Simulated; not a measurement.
CH3ClGe, SMILES `[CH3][Ge][Cl]` (lower singlet) (charge 0, multiplicity 1). This singlet lies 1.79 eV below the relaxed triplet at the level frozen-core CCSD(T)/cc-pVTZ // B3LYP-D3(BJ)/def2-TZVP.

These are HSE06/cc-pVTZ // B3LYP-D3(BJ)/def2-TZVP values and carry that method's errors.

Input for the program:
```yaml
crystal:
  periodic: [false, false, false]
  atoms:
    - { symbol: C, position_ang: [-0.641371, 0.024535, -0.00745] }
    - { symbol: Ge, position_ang: [1.019536, 1.127951, 0.161074] }
    - { symbol: Cl, position_ang: [2.451415, -0.559767, -0.047826] }
    - { symbol: H, position_ang: [-0.676444, -0.696161, 0.814358] }
    - { symbol: H, position_ang: [-1.536497, 0.647754, 0.019815] }
    - { symbol: H, position_ang: [-0.616639, -0.544314, -0.939971] }
basis:
  gaussian: { orbitals: cc-pVTZ }
hamiltonian:
  xc: hse06
```

Output:

```
Functional definition: HSE06
1066 factors; their error is unknown
79 factors; integrals over basis functions are off by at most 5.8e-7 eV
mean field evaluation 1: about -70109.5624 eV, gradient 5.5e1 eV
mean field evaluation 2: about -70100.6317 eV, gradient 7.3e1 eV
mean field evaluation 4: about -70116.4749 eV, gradient 3.2e0 eV
mean field evaluation 8: about -70116.5037 eV, gradient 7.2e-2 eV
mean field evaluation 16: about -70116.7832 eV, gradient 8.3e-5 eV
mean field -70116.78318967 eV, -2576.7442553578 hartree, gradient 8.3e-5 eV, S^2 0.000000; 0 other end points of the search recorded, 0 dependent functions left out
reference -70116.78322331 eV, -2576.7442565940 hartree; 29, 29 occupied and 120, 120 virtual orbitals, 1066 factors
Total energy: -70116.78322331 eV, -2576.7442565940 hartree
```
